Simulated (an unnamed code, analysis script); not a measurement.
# Collinear and non-collinear states of MnSb

Aim: rank collinear and non-collinear patterns of moments in one cell of MnSb.

Main program and level: unnamed code; PBE, PAW set soft_1.

The database entry behind the starting cell differs from later determinations by our own check (a about 0.5 % long), so it need not match the best structure at ambient conditions.

## (1) The starting structure

It takes space group P6_3/mmc (No. 194, hexagonal). The conventional cell has a = 4.150 Å, b = 4.150 Å, c = 5.780 Å, α = 90.00°, β = 90.00°, γ = 120.00°. Nearest to Mn lie 6 Sb at 2.80 Å and 2 Mn at 2.89 Å. Nearest to Sb lie 6 Mn at 2.80 Å. Farther neighbours are not listed.

The cell of this run holds 8 atoms, 4 of them with a starting moment; values «a cell» refer to the cell of the run in question.

## (2) Two spin channels first

First a free collinear run, to see which state the typed moments lead to.

File input.yaml:

```yaml
crystal:
  lattice:
    - [4.15, 0.0, 0.0]
    - [-2.075, 3.5940054257, 0.0]
    - [0.0, 0.0, 11.56]
  atoms:
    - { symbol: Mn, position: [0.0, 0.0, 0.0], spin: 3.5 }
    - { symbol: Mn, position: [0.0, 0.0, 0.5], spin: 3.5 }
    - { symbol: Mn, position: [0.0, 0.0, 0.25], spin: 3.5 }
    - { symbol: Mn, position: [0.0, 0.0, 0.75], spin: 3.5 }
    - { symbol: Sb, position: [0.3333333333, 0.6666666667, 0.125] }
    - { symbol: Sb, position: [0.3333333333, 0.6666666667, 0.625] }
    - { symbol: Sb, position: [0.6666666667, 0.3333333333, 0.375] }
    - { symbol: Sb, position: [0.6666666667, 0.3333333333, 0.875] }
magnetization:
  spin_polarized: true
kpoints:
  mp_grid: { grid: [6, 6, 2] }
hamiltonian:
  xc: pbe
  pseudopotentials: { kind: paw, paw: { folder: soft_1 } }
scf:
  occupations: { method: fermi_dirac, width: 0.05 }
  max_iter: 120
  convergence: { dr2_threshold: 1.0e-08 }
  lower_state_search: "off"
output:
  write_density: true
  write_potential: true
  elf: true
  volumetric_format: npy
```

Launch:

```bash
> dft run input.yaml --threads 2 --pin off --max-ram 5632MiB --backend cpu --events-out ev --progress --plain --runs-dir out
```

Numbers of over 12 decimals in the logs are rounded to 6 here.

Log:

```text
Engine: dft, aarch64-unknown-linux-gnu
Pseudopotentials: kind: paw
Pseudopotential: Mn, paw, valence charge 15, recommended cutoff 420 eV (normal), soft_1/Mn.paw
Pseudopotential: Sb, paw, valence charge 15, recommended cutoff 420 eV (normal), soft_1/Sb.paw
Functional definition: PBE
  parameter kappa = 0.804
  parameter beta = 0.066725
  exchange = pbe_x(kappa = kappa, mu = beta*pi^2/3)
  correlation = pbe_c(beta = beta)
Crystal: 8 atoms, lattice volume = 172.419 Å³
Basis set: ecut = 420 eV, 3345 PW (Γ)
Bands: 81, of which v1, the nominal top of the filled ones, is band 60 counted from 1 (59 counted from 0)
Symmetry: 48 space group operations
Space group: P63/mmc (ITA 194), of the structure as read, at distance tolerance 5.6e-5 Å
Magnetic group: BNS 194.263 (UNI 1493), of the structure as read, at distance tolerance 5.6e-5 Å
k-points: 14 of 72
Non-local potential: Mn, projectors of the file, l = 0: 3, l = 1: 2, l = 2: 3, l = 3: 1
Non-local potential: Sb, projectors of the file, l = 0: 2, l = 1: 2, l = 2: 2, l = 3: 1
PAW form: soft (Blöchl's): semilocal exchange-correlation on the pseudo side does not see the compensation charge
PAW one-centre angular grid: Mn, 590 points (default); XC on 64 Gauss nodes
PAW one-centre angular grid: Sb, 590 points (default); XC on 64 Gauss nodes
Initial density: superposition of atomic densities (chi_scale 0.1, normalization cell)
Starting moments: Σ|m| = 14 μB on 4 of 8 sites
Initial wavefunctions: pseudopotential atomic-orbital guess
Functional: x = pbe(κ = 0.804, μ = 0.219515), c = pbe(β = 0.066725)
SCF iter   1: F=—  HF=-41535.051558 eV  |F-HF|=—  |Δ(HF+E_count)|=         —  Δρ=4.34e-2 (↑3.92e-2 ↓4.34e-2)  dr2=1.42e1  dr2_m=1.34e-1  M=12.286 μB ∫|m|=13.631 μB  β_m=0.30  ethr=3.10e-3  ⟨swp⟩=5.6  Hψ=8315  notcnv=0  defer=25
preconditioner: auto → Kerker (q_TF=auto, 2.568 Å⁻¹)  [metal: Δε(μ)=0.055 eV  Ē_g=7.107 eV  σ=0.050 eV  W_gap=0.27  n_scr=50 (ndim 8)  ℏωp=19.6 eV  f_vac=0.000  D(μ)=5.73/eV (n_scr^D=50)]
spin=Collinear: Kerker preconditioning applied to the charge; magnetization (m = ρ↑ − ρ↓) channel mixes plain (no charge-response kernel on spin).
SCF iter   2: F=—  HF=-41533.834822 eV  |F-HF|=—  |Δ(HF+E_count)|=    1.22e0  Δρ=1.29e-2 (↑1.05e-2 ↓1.29e-2)  dr2=1.02e0  dr2_m=7.30e-2  M=12.996 μB ∫|m|=14.383 μB  β_m=0.30  ethr=3.10e-3  ⟨swp⟩=2.6  Hψ=3509  notcnv=0  defer=210
Mixer restart at iter 2: flushing history
spin-set hold released at iteration 2 (the charge has settled, or the pull on large starting moments outlasts its swing): the magnetisation degrees of freedom join the quasi-Newton model from the next iteration; the mixer history was flushed
SCF iter   3: F=—  HF=-41533.737255 eV  |F-HF|=—  |Δ(HF+E_count)|=   9.76e-2  Δρ=9.81e-3 (↑9.67e-3 ↓9.81e-3)  dr2=8.18e-1  dr2_m=5.37e-2  M=13.039 μB ∫|m|=14.494 μB  β_m=0.65  ethr=8.50e-4  ⟨swp⟩=2.1  Hψ=2701  notcnv=0  defer=203
SCF iter   4: F=—  HF=-41533.747830 eV  |F-HF|=—  |Δ(HF+E_count)|=   1.06e-2  Δρ=1.35e-2 (↑9.81e-3 ↓1.35e-2)  dr2=7.28e-1  dr2_m=1.08e-2  M=13.339 μB ∫|m|=14.966 μB  β_m=0.52  ethr=6.81e-4  ⟨swp⟩=2.5  Hψ=3145  notcnv=0  defer=205
SCF iter   5: F=—  HF=-41533.643801 eV  |F-HF|=—  |Δ(HF+E_count)|=   1.04e-1  Δρ=4.73e-3 (↑2.20e-3 ↓4.73e-3)  dr2=3.93e-2  dr2_m=1.42e-2  M=13.348 μB ∫|m|=15.045 μB  β_m=0.76  ethr=6.07e-4  ⟨swp⟩=2.1  Hψ=3363  notcnv=0  defer=216
SCF iter   6: F=—  HF=-41533.648243 eV  |F-HF|=—  |Δ(HF+E_count)|=   4.44e-3  Δρ=1.63e-3 (↑1.63e-3 ↓1.59e-3)  dr2=1.69e-2  dr2_m=4.05e-5  M=13.418 μB ∫|m|=15.179 μB  β_m=0.83  ethr=3.28e-5  ⟨swp⟩=2.0  Hψ=3095  notcnv=0  defer=216
SCF iter   7: F=—  HF=-41533.648001 eV  |F-HF|=—  |Δ(HF+E_count)|=   2.42e-4  Δρ=6.07e-4 (↑5.88e-4 ↓6.07e-4)  dr2=2.73e-3  dr2_m=5.40e-6  M=13.421 μB ∫|m|=15.182 μB  β_m=0.92  ethr=1.40e-5  ⟨swp⟩=2.0  Hψ=2658  notcnv=0  defer=216
SCF iter   8: F=—  HF=-41533.647985 eV  |F-HF|=—  |Δ(HF+E_count)|=   1.61e-5  Δρ=2.03e-4 (↑2.03e-4 ↓1.79e-4)  dr2=2.59e-4  dr2_m=1.46e-6  M=13.426 μB ∫|m|=15.187 μB  β_m=0.96  ethr=2.27e-6  ⟨swp⟩=2.0  Hψ=2488  notcnv=0  defer=216
SCF iter   9: F=—  HF=-41533.648004 eV  |F-HF|=—  |Δ(HF+E_count)|=   1.94e-5  Δρ=6.55e-5 (↑6.55e-5 ↓3.04e-5)  dr2=1.36e-5  dr2_m=8.85e-7  M=13.424 μB ∫|m|=15.185 μB  β_m=0.98  ethr=2.16e-7  ⟨swp⟩=2.1  Hψ=2655  notcnv=0  defer=216
SCF iter  10: F=—  HF=-41533.648005 eV  |F-HF|=—  |Δ(HF+E_count)|=   1.37e-6  Δρ=1.52e-5 (↑5.65e-6 ↓1.52e-5)  dr2=8.47e-7  dr2_m=7.82e-8  M=13.424 μB ∫|m|=15.184 μB  β_m=0.99  ethr=1.14e-8  ⟨swp⟩=2.0  Hψ=2711  notcnv=0  defer=216
SCF iter  11: F=—  HF=-41533.648003 eV  |F-HF|=—  |Δ(HF+E_count)|=   2.39e-6  Δρ=2.36e-6 (↑2.36e-6 ↓1.70e-6)  dr2=2.24e-8  dr2_m=2.34e-9  M=13.424 μB ∫|m|=15.184 μB  β_m=0.99  ethr=7.06e-10  ⟨swp⟩=2.0  Hψ=2642  notcnv=0  defer=216
SCF iter  12: F=-41533.648003 eV  HF=-41533.648003 eV  |F-HF|=4.80e-10  |Δ(HF+E_count)|=   4.07e-9  Δρ=4.97e-7 (↑4.97e-7 ↓4.42e-7)  dr2=1.56e-9  dr2_m=2.12e-11  M=13.424 μB ∫|m|=15.184 μB  ethr=8.33e-12  ⟨swp⟩=10.0  Hψ=8355  notcnv=0
SCF 1 converged in 12 iterations: F = -41533.648003 eV  dr2 = 1.56e-9
  greatest PAW one-centre occupation: 1.000 electrons in one spin orbital (limit 2), on the Mn atom at site 3 (counted from 0), in its partial waves of l = 0
SCF converged after 12 iterations
Magnetization: 13.4236 μB (66.7118 up, 53.2882 down)
Absolute magnetization: 15.1982 μB (∫|ρ↑−ρ↓|, with the PAW one-centre terms)
Spin contamination: 0.6606 ħ² per cell (⟨S²⟩ above its minimum at these occupations)
Per-site moments (μB) at R_I (Å): [(3.439616, 1.154179), (3.439616, 1.154179), (3.439616, 1.154179), (3.439616, 1.154179), (-0.125745, 1.154179), (-0.125745, 1.154179), (-0.125745, 1.154179), (-0.125745, 1.154179)]
Free energy (F): -41533.648003 eV
Harris-Foulkes:  -41533.648003 eV  (|F-HF|=4.80e-10)
Internal energy: -41533.618338 eV  (E = F + TS)
E sigma→0 (E₀):  -41533.633170 eV
Entropy (-TS):   -0.029665 eV (-3.708 meV/atom)
Fermi energy:    12.163416 eV
--- Per-component energies (eV) ---
  E_band       = -1660.181394
  E_kinetic    = 1914.594715
  E_local      = -15686.259249  (includes V_loc(G=0)·N_el)
  E_nonlocal   = 3419.140954
  E_hartree    = 6232.968108
  E_xc         = -823.894159
  E_vxc        = -911.002837  (∫ρ·V_xc dr)
  E_paw        = -23505.820289  (= ΣΔE_a)
  E_vpaw       = -2862.590507  (= ΣTr[D̂ρ^β])
  E_aug_tail   = 0.000978  (compensation charges beyond the density's cutoff)
  E_ewald      = -13084.349397
  E_smearing   = -0.029665  (= −TS)
  E_closure    = 0.000000  (closes the sum)
  Σ components = -41533.648003   (vs F -41533.648003, Δ=0.00e0)
--- Band table (eV; the first three rows and the last of 28) ---
  k-point 0 ↑: bands = [... 56 lower, 9.6404, 9.6404, 10.3126, 10.3126, 11.5723, 11.5723, 11.6730, 12.6569, ... 17 higher]
  k-point 1 ↑: bands = [... 56 lower, 10.0312, 10.0312, 10.0312, 10.0312, 11.4242, 11.4242, 13.1219, 13.1219, ... 17 higher]
  k-point 2 ↑: bands = [... 56 lower, 9.6424, 9.6424, 10.2646, 10.3107, 11.0242, 11.5886, 11.6390, 11.6390, ... 17 higher]
  k-point 13 ↓: bands = [... 56 lower, 12.8886, 12.8886, 12.9830, 12.9830, 13.3378, 13.3378, 13.3378, 13.3378, ... 17 higher]
```

Wall time 16 s (2 threads of Arm Neoverse V1, shared host); peak memory 0.63 GiB; 32 s of CPU time.

Spin moment in the atom's sphere by atom:

```tsv
atom	spin moment in the atom's sphere (μB)
Mn1	3.44
Mn2	3.44
Mn3	3.44
Mn4	3.44
Sb5	-0.13
Sb6	-0.13
Sb7	-0.13
Sb8	-0.13
```

Tables count atoms from 1; parts of the log count from 0.

The run ends ferromagnetic on the main sites, with smaller opposed moments on others, with a net moment of 13.4 μB a cell. Only this order was typed.

Spin density in the ac plane at fractional y = 0.000, with atoms of Mn within 0.2 Å of it.

Ten even steps from '0' (0.0 e/Å³) to '9' (5.4 e/Å³), each cell a mean:
```
63000000000014
00000000000000
00000000000000
00000000000000
11000000000001
95100000000026
63000000000014
00000000000000
00000000000000
00000000000000
11000000000001
95100000000026
63000000000014
00000000000000
00000000000000
00000000000000
11000000000001
95100000000026
63000000000014
00000000000000
00000000000000
00000000000000
11000000000001
95100000000026
```
Columns run along a (4.1 Å), rows up along c (11.6 Å). Atoms in or near the plane, at fractional coordinates: Mn at (0.00, 0.00), Mn at (0.00, 0.50), Mn at (0.00, 0.25), Mn at (0.00, 0.75).

Valence density in the ac plane at fractional y = 0.000, with atoms of Mn within 0.2 Å of it. It is the smooth field of the valence electrons, not physical close to the nuclei.

Ten steps, logarithmic in the rise over the least value, from '_' (0 e/Å³) to '@' (23 e/Å³), each cell a mean:
```
%%##==..______________::++%%
==--..__________________::--
______________..____________
....______________________..
**++::..______________..--++
@@%%++::______________::**@@
@@##==..______________::**%%
----..__________________::--
______________..____________
....______________________..
**++::..______________..--++
@@%%++::______________::**@@
%%##==..______________::++%%
==--..__________________::--
______________..____________
....______________________..
**++::..______________..--++
@@%%++::______________::**@@
@@##==..______________::**%%
----..__________________::--
______________..____________
....______________________..
**++::..______________..--++
@@%%++::______________::**@@
```
Columns run along a (4.1 Å), rows up along c (11.6 Å). Atoms in or near the plane, at fractional coordinates: Mn at (0.00, 0.00), Mn at (0.00, 0.50), Mn at (0.00, 0.25), Mn at (0.00, 0.75).

ELF in the ac plane at fractional y = 0.000, with atoms of Mn within 0.2 Å of it. It is the smooth field of the valence electrons, not physical close to the nuclei.

Ten even steps from '_' (0.17) to '@' (0.75), each cell a mean:
```
%%**::__..::----::::____==##
::..__..--++====++==::____..
....::==++++====++++++==::..
____..--++++++==++++==::..__
==--____::========--..__..--
@@%%--____..::::::..__..++%%
%%**::__..::::::::::____==##
::..__..==++++==++==--____..
....::==++++====++++++==::..
____..--++++++==++++==::..__
==--____::========--..__..--
@@%%--____..::::::..__..++%%
%%**::__..::----::::____==##
::..__..--++====++==::____..
....::==++++====++++++==::..
____..--++++++==++++==::..__
==--____::========--..__..--
@@%%--____..::::::..__..++%%
%%**::__..::::::::::____==##
::..__..==++++==++==--____..
....::==++++====++++++==::..
____..--++++++==++++==::..__
==--____::========--..__..--
@@%%--____..::::::..__..++%%
```
Columns run along a (4.1 Å), rows up along c (11.6 Å). Atoms in or near the plane, at fractional coordinates: Mn at (0.00, 0.00), Mn at (0.00, 0.50), Mn at (0.00, 0.25), Mn at (0.00, 0.75).

## (3) Mesh refined

Levels at the Fermi energy are partly filled, so moments and energy differences can hang on the k-mesh, and the state is solved again on a denser one.

input.yaml, the sections that differ from step 2:

```yaml
crystal:
  lattice:
    - [4.15, 0.0, 0.0]
    - [-2.075, 3.5940054257, 0.0]
    - [0.0, 0.0, 11.56]
  atoms:
    - { symbol: Mn, position: [0.0, 0.0, 0.0], spin: 3.44 }
    - { symbol: Mn, position: [0.0, 0.0, 0.5], spin: 3.44 }
    - { symbol: Mn, position: [0.0, 0.0, 0.25], spin: 3.44 }
    - { symbol: Mn, position: [0.0, 0.0, 0.75], spin: 3.44 }
    - { symbol: Sb, position: [0.3333333333, 0.6666666667, 0.125] }
    - { symbol: Sb, position: [0.3333333333, 0.6666666667, 0.625] }
    - { symbol: Sb, position: [0.6666666667, 0.3333333333, 0.375] }
    - { symbol: Sb, position: [0.6666666667, 0.3333333333, 0.875] }
kpoints:
  mp_grid: { grid: [11, 11, 4] }
basis:
  ecutwfc: 420.0
checkpoint:
  read: start
  write: ck
  compress: false
  write_wavefunctions: false
  write_every: 100000
# magnetization, hamiltonian, scf: as in step 2
# output: removed
```

Launch:

```bash
> dft run input.yaml --threads 4 --pin off --max-ram 11264MiB --backend cpu --events-out ev --progress --plain --runs-dir out
```

Log:

```text
[...]
Per-site moments (μB) at R_I (Å): [(3.429186, 1.154179), (3.429186, 1.154179), (3.429186, 1.154179), (3.429186, 1.154179), (-0.127324, 1.154179), (-0.127324, 1.154179), (-0.127324, 1.154179), (-0.127324, 1.154179)]
Free energy (F): -41533.629289 eV
[...]
Internal energy: -41533.594870 eV  (E = F + TS)
E sigma→0 (E₀):  -41533.612080 eV
Entropy (-TS):   -0.034419 eV (-4.302 meV/atom)
Fermi energy:    12.194549 eV
[...]
[key lines of the parts left out:]
SCF converged after 7 iterations
Magnetization: 13.3701 μB (66.6851 up, 53.3149 down)
```

Elapsed: 16 s, on 4 threads; peak memory 1.1 GiB; 64 s of CPU time.

Spin moment in the atom's sphere by atom:

```tsv
atom	spin moment in the atom's sphere (μB)
Mn1	3.43
Mn2	3.43
Mn3	3.43
Mn4	3.43
Sb5	-0.13
Sb6	-0.13
Sb7	-0.13
Sb8	-0.13
```

The run ends ferromagnetic on the main sites, with smaller opposed moments on others, with a net moment of 13.4 μB a cell, against 13.4 μB on the first mesh.

Signs and angles in the names of the patterns follow the order of the magnetic atoms in the input, which need not be their order in space.

In the spinor runs that follow the search for lower states is off.

## (4) Start: ferro

The parallel pattern comes first.

input.yaml, the sections that differ from step 3:

```yaml
crystal:
  lattice:
    - [4.15, 0.0, 0.0]
    - [-2.075, 3.5940054257, 0.0]
    - [0.0, 0.0, 11.56]
  atoms:
    - { symbol: Mn, position: [0.0, 0.0, 0.0], spin: 3.43, spin_axis: [0.0, 0.0, 1.0] }
    - { symbol: Mn, position: [0.0, 0.0, 0.5], spin: 3.43, spin_axis: [0.0, 0.0, 1.0] }
    - { symbol: Mn, position: [0.0, 0.0, 0.25], spin: 3.43, spin_axis: [0.0, 0.0, 1.0] }
    - { symbol: Mn, position: [0.0, 0.0, 0.75], spin: 3.43, spin_axis: [0.0, 0.0, 1.0] }
    - { symbol: Sb, position: [0.3333333333, 0.6666666667, 0.125] }
    - { symbol: Sb, position: [0.3333333333, 0.6666666667, 0.625] }
    - { symbol: Sb, position: [0.6666666667, 0.3333333333, 0.375] }
    - { symbol: Sb, position: [0.6666666667, 0.3333333333, 0.875] }
magnetization:
  noncollinear: true
# kpoints, hamiltonian, scf, basis: as in step 3
# checkpoint: removed
```

Launch:

```bash
> dft run input.yaml --threads 2 --pin off --max-ram 5632MiB --backend cpu --events-out ev --progress --plain --runs-dir out
```

Log:

```text
[...]
Crystal: 8 atoms, lattice volume = 172.419 Å³
Basis set: ecut = 420 eV, 3345 PW (Γ)
Bands: 144, of which v1, the nominal top of the filled ones, is band 120 counted from 1 (119 counted from 0)
Symmetry: 48 space group operations + 48 with time reversal
Moments: of one size on atoms that these operations exchange, one fixing the others by the rotation that the starting moments gave each, and all in one plane where the starting moments lie in one or along one axis (crystal.symmetry.detect: false holds none)
k-points: 48 of 484
[...]
Starting moments: Σ|m| = 13.72 μB on 4 of 8 sites
[...]
SCF iter   1: F=—  HF=-41534.295233 eV  |F-HF|=—  |Δ(HF+E_count)|=         —  Δρ=8.54e-2  dr2=1.60e1  dr2_m=3.96e-1  ethr=3.10e-3  |M|=1.19e1 ∫|m|=1.31e1 μB  |m|>n=0.0e0 m-floor=0.0e0 τ_xc=0.0e0  β_m=0.30  ⟨swp⟩=6.1  Hψ=24517  notcnv=0  defer=12
[...]
spin=Noncollinear: Kerker preconditioning applied to the charge; magnetization (m_x, m_y, m_z) channels mix plain (no charge-response kernel on spin).
SCF iter   2: F=—  HF=-41533.346357 eV  |F-HF|=—  |Δ(HF+E_count)|=   9.49e-1  Δρ=2.18e-2  dr2=1.00e0  dr2_m=1.87e-1  ethr=3.10e-3  |M|=1.28e1 ∫|m|=1.40e1 μB  |m|>n=0.0e0 m-floor=0.0e0 τ_xc=0.0e0  β_m=1.00  ⟨swp⟩=3.0  Hψ=13065  notcnv=0  defer=244
[...]
SCF iter   5: F=—  HF=-41533.536703 eV  |F-HF|=—  |Δ(HF+E_count)|=   1.22e-2  Δρ=7.57e-3  dr2=1.12e-1  dr2_m=1.79e-3  ethr=3.14e-5  |M|=1.33e1 ∫|m|=1.51e1 μB  |m|>n=0.0e0 m-floor=0.0e0 τ_xc=0.0e0  β_m=0.30  ⟨swp⟩=2.3  Hψ=14155  notcnv=0  defer=204
[...]
spin-set hold released at iteration 5 (site moments contracting): the magnetisation degrees of freedom join the quasi-Newton model from the next iteration; the mixer history was flushed
SCF iter   6: F=—  HF=-41533.581686 eV  |F-HF|=—  |Δ(HF+E_count)|=   4.50e-2  Δρ=3.07e-3  dr2=2.29e-2  dr2_m=1.84e-3  ethr=3.14e-5  |M|=1.33e1 ∫|m|=1.51e1 μB  |m|>n=0.0e0 m-floor=0.0e0 τ_xc=0.0e0  β_m=0.53  ⟨swp⟩=2.0  Hψ=9540  notcnv=0  defer=210
[...]
SCF iter  14: F=-41533.629289 eV  HF=-41533.629289 eV  |F-HF|=2.55e-10  |Δ(HF+E_count)|=   1.61e-8  Δρ=9.07e-7  dr2=1.71e-9  dr2_m=2.43e-10  ethr=8.33e-12  |M|=1.34e1 ∫|m|=1.51e1 μB  |m|>n=0.0e0 m-floor=0.0e0 τ_xc=0.0e0  ⟨swp⟩=1.9  Hψ=18520  notcnv=0
SCF 1 converged in 14 iterations: F = -41533.629289 eV  dr2 = 1.71e-9
[...]
SCF converged after 14 iterations
Stability not checked: this state was not tested for a lower state beside it, because this non-collinear magnet's GGA is evaluated by the locally collinear projection, under which the energy is not smooth in the magnetisation (locally_collinear_gga; see scf.lower_state_search)
Magnetization: |M| = 13.3701 μB,  M = (+0.0000, +0.0000, +13.3701) μB
Absolute magnetization: 15.1637 μB (∫|m|, with the PAW one-centre terms)
Moment direction: held on its axis by an average over the rotations of spin about it
  site 0: m = (+0.0000, +0.0000, +3.4292) μB, |m| = 3.4292 μB  (R = 1.15 Å)
  site 1: m = (+0.0000, +0.0000, +3.4292) μB, |m| = 3.4292 μB  (R = 1.15 Å)
  site 2: m = (+0.0000, +0.0000, +3.4292) μB, |m| = 3.4292 μB  (R = 1.15 Å)
  site 3: m = (+0.0000, +0.0000, +3.4292) μB, |m| = 3.4292 μB  (R = 1.15 Å)
  site 4: m = (+0.0000, +0.0000, -0.1273) μB, |m| = 0.1273 μB  (R = 1.15 Å)
  site 5: m = (+0.0000, +0.0000, -0.1273) μB, |m| = 0.1273 μB  (R = 1.15 Å)
  site 6: m = (+0.0000, +0.0000, -0.1273) μB, |m| = 0.1273 μB  (R = 1.15 Å)
  site 7: m = (+0.0000, +0.0000, -0.1273) μB, |m| = 0.1273 μB  (R = 1.15 Å)
Free energy (F): -41533.629289 eV
[...]
Internal energy: -41533.594870 eV  (E = F + TS)
E sigma→0 (E₀):  -41533.612080 eV
Entropy (-TS):   -0.034419 eV (-4.302 meV/atom)
Fermi energy:    12.194550 eV
[...]
```

Wall time 3.3 min (2 threads); peak memory 2 GiB.

It ends ferromagnetic; the largest site carries 3.43 μB.

Spin moment in the atom's sphere by atom:

```tsv
atom	x (μB)	y (μB)	z (μB)	size
Mn1	0.00	0.00	3.43	3.43
Mn2	0.00	0.00	3.43	3.43
Mn3	0.00	0.00	3.43	3.43
Mn4	0.00	0.00	3.43	3.43
Sb5	0.00	0.00	-0.13	0.13
Sb6	0.00	0.00	-0.13	0.13
Sb7	0.00	0.00	-0.13	0.13
Sb8	0.00	0.00	-0.13	0.13
```

(Continued in part 2 of 2.)

[Logs and program files are shortened in this print: banners, set-up blocks, solver, clock and traceback lines can be left out without a mark of their own.]

[Logs are printed without paths, hosts, clocks, repeated set-up lines and the standing remarks that a program may print on its own settings, such as how far it seeks lower states.]

[Hosts, paths, dates, database ids (printed as entryN), source tags and the programs' standing remarks are cut or masked in the printed files.]
